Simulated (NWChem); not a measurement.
C4H5NO; SMILES Nc1ccoc1

```xyz
11

N     -0.0197     2.0960     0.0751
C     -0.0178     0.7090     0.0045
C      1.1482    -0.1289     0.0135
C      0.6883    -1.4120     0.0072
O     -0.6499    -1.4396    -0.0016
C     -1.0843    -0.1517    -0.0089
H      0.7566     2.5287    -0.4116
H     -0.8937     2.5241    -0.2067
H      2.1877     0.1923     0.0362
H      1.1934    -2.3751     0.0090
H     -2.1601    -0.0014    -0.0062
```
Atoms are numbered in this order, from 1.

All runs: NWChem. Pople sets run with spherical d functions. Structure relaxed at the PBE0/def2-SVP level. Field at 589 nm.

For level B3LYP/6-31G*:

```yaml
isotropic polarisability (bohr³): 46.2
anisotropy (bohr³): 38.7
```

Task: What are these values for level B3LYP/def2-SVP?

Result: 
| Property | Value |
|---|---|
| isotropic polarisability (bohr³) | 48.7 |
| anisotropy (bohr³) | 34.3 |
